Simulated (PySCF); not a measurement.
Gas-phase reaction: 3 SnHF₃ ⇌ 2 SnF₄ + SnH₃F

Computed with PySCF and rigid-rotor harmonic-oscillator thermochemistry at 1 bar. † marks an energy on the PBE0/def2-TZVP geometry and frequencies; other levels use their own. CCSD(T) freezes the core. All species are closed-shell singlets. B3LYP is the form with VWN-RPA correlation. Sn: scalar-relativistic def2 core potential, no spin-orbit coupling. SnHF₃, SnH₃F: computed as isolated molecules; such fragments, hydroxides, amides, oligomers or adducts are transient or little studied in the gas. CCSD(T) isn't extrapolated to the basis-set limit; its ΔH°(298 K) is 61.6 kJ in def2-SVP and 63.3 kJ in def2-TZVPP. The harmonic model lacks anharmonicity and excited electronic states, which grow with temperature; levels with a mode under 35 cm⁻¹ are left out.

```tsv
level	ΔE electronic, kJ	ΔH°(298 K), kJ	ΔS°(298 K), J/K	ΔG°(1600 K), kJ
B3LYP/def2-TZVP†	73	73	-24	113
CCSD(T)/def2-TZVPP†	63	63	-24	103
M06-2X/def2-TZVP†	76	77	-24	116
PBE/def2-SVP	67	68	-22	104
PBE/def2-TZVP†	69	70	-24	109
```
ΔH° is lowest at CCSD(T)/def2-TZVPP† and highest at M06-2X/def2-TZVP†. No reference value is set beside these.
